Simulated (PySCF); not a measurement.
Gas-phase reaction: GaH3 + NH2 + 5 Cl → GaCl2NH2 + 3 HCl

Computed with PySCF and rigid-rotor harmonic-oscillator thermochemistry at 1 bar. † marks an energy on the PBE0/def2-TZVP geometry and frequencies. CCSD(T) freezes the core. Open shells (unrestricted): NH2 (multiplicity 2), Cl (multiplicity 2); the rest are closed-shell singlets. Spin-orbit splitting is ignored; it lowers the true energy and changes the entropy of Cl. Ga: all electrons, no relativistic terms. GaH3, GaCl2NH2: computed as isolated molecules; such fragments, hydroxides, amides, oligomers or adducts are transient or little studied in the gas. CCSD(T) isn't extrapolated to the basis-set limit.

CCSD(T)/def2-SVP† gives ΔH°(298 K) = -1425 kJ.

### Question
What do LDA/def2-TZVP†, CCSD(T)/def2-TZVPP†, M06-2X/def2-TZVP† give?

### Answer
LDA/def2-TZVP†: -1823 kJ; CCSD(T)/def2-TZVPP†: -1512 kJ; M06-2X/def2-TZVP†: -1585 kJ. For scale, ΔH°(298 K) is -1425 kJ at this level, -1559 kJ at ωB97M-V/def2-TZVP†, and runs from -1823 to -993 kJ over the 20 levels computed.
